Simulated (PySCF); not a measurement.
Gas-phase reaction: 5 NH + 2 Si₂H₅ + 3 HCl → 3 SiH₂ClNH₂ + SiH₂(NH₂)₂

Energies from PySCF, thermal terms from the rigid-rotor harmonic-oscillator model, ideal gas at 1 bar. † marks an energy on the PBE0/def2-TZVP geometry and frequencies; other levels use their own. MP2 freezes the core. 6-31G* has spherical d functions here. Open shells (unrestricted): NH (multiplicity 3), Si₂H₅ (multiplicity 2); the rest are closed-shell singlets. B3LYP is the form with VWN-RPA correlation. No R ln 2 is added for the mirror-image form of SiH₂(NH₂)₂. Si₂H₅, SiH₂ClNH₂, SiH₂(NH₂)₂: computed as isolated molecules; such fragments, hydroxides, amides, oligomers or adducts are transient or little studied in the gas. MP2 isn't extrapolated to the basis-set limit; its ΔH°(298 K) is -2712.5 kJ in def2-SVP and -2925.7 kJ in def2-TZVPP. The harmonic model lacks anharmonicity and excited electronic states, which grow with temperature; levels with a mode under 35 cm⁻¹ are left out. Internal rotation in Si₂H₅, SiH₂ClNH₂, SiH₂(NH₂)₂ is treated as a harmonic vibration of one conformer, which makes the entropy rough.

ΔH° and ΔS° at 298 K: B3LYP/def2-TZVP† -2717 kJ, -878 J/K; BLYP/def2-TZVP† -2692 kJ, -878 J/K; HF/6-31G* -1813 kJ, -880 J/K; HF/def2-TZVP† -1907 kJ, -878 J/K; MP2/def2-TZVPP† -2926 kJ, -878 J/K; PBE/def2-SVP -2785 kJ, -883 J/K.

With the heat capacities included, give log10 K (1 bar) at 500, 600, 1000, 1400, 2500 K from B3LYP/def2-TZVP†, BLYP/def2-TZVP†, HF/6-31G*, HF/def2-TZVP†, MP2/def2-TZVPP†, PBE/def2-SVP.


| T (K) | B3LYP/def2-TZVP† | BLYP/def2-TZVP† | HF/6-31G* | HF/def2-TZVP† | MP2/def2-TZVPP† | PBE/def2-SVP |
|---|---|---|---|---|---|---|
| 500 | 237.7 | 235.1 | 143.0 | 153.1 | 259.5 | 244.6 |
| 600 | 190.2 | 188.0 | 111.3 | 119.7 | 208.4 | 195.9 |
| 1000 | 95.3 | 94.0 | 47.8 | 53.0 | 106.2 | 98.7 |
| 1400 | 54.8 | 53.9 | 20.8 | 24.6 | 62.6 | 57.2 |
| 2500 | 10.7 | 10.2 | -8.6 | -6.2 | 15.1 | 12.0 |
